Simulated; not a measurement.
The compound is TiO2 (1T sheet).

The cell holds 3 atoms: 1 Ti and 2 O. Its edges and angles: a = 2.958 Å, b = 2.958 Å, c = 28.557 Å, α = 90.0°, β = 90.0°, γ = 120.0°. Vacuum lies along c.

```xyz
3
Lattice="0.0000 2.0914 2.0914 2.0914 -2.0914 0.0000 16.4876 16.4876 -16.4876" Properties=species:S:1:pos:R:3
Ti    5.3055    5.3055   -5.3055
O     7.2544    5.1630   -5.1630
O     5.4480    5.4480   -3.3566
```

The structure was relaxed with PBEsol. The structure was generated from a model, not taken from a measurement. The runs that relaxed it are not among those shown. The program's search for lower electronic states was switched off, so nothing shows that the state found is the lowest. PAW set soft_2, made with PBE.

A constrained-RPA run (non-magnetic PBEsol; Ti d + anion p, bands v6 to c5, 6×6×1 mesh, medium accuracy) builds 11 functions on bands 12 eV wide, with 12.0 electrons in the window. The bare on-site interaction is 19.1 eV and the bare J 0.68 eV.

What U and J survive the screening?

On the Ti d shell, U = 13.08 eV (68 % of the bare value), U′ = 11.93 eV, J = 0.56 eV.

The parent state is non-magnetic and the interaction static (zero frequency); U depends on the window and the orbitals, so it belongs to this model alone. A window that holds the anion p bands defines a model with explicit ligands; its U belongs to that model and is not the U of DFT+U.

Cost of the run (SCF and constrained RPA, PBEsol, TiO2, 3 atoms, k-mesh 9×9×1, cutoff 420 eV, screening k-mesh 6×6×1): 1.8 min of wall time on 8 threads of Arm Neoverse V2, shared host.

[Paths, hosts, dates, memory and timing lines, banners, echoed tables and standing remarks are left out of the program output.]

[Logs are printed without paths, hosts, clocks, repeated set-up lines and the standing remarks that a program may print on its own settings, such as how far it seeks lower states.]

[Runs of the session that timed out or met a known fault of the program may be left out.]

[Hosts, paths, dates, database ids (printed as entryN), source tags and the programs' standing remarks are cut or masked in the printed files.]
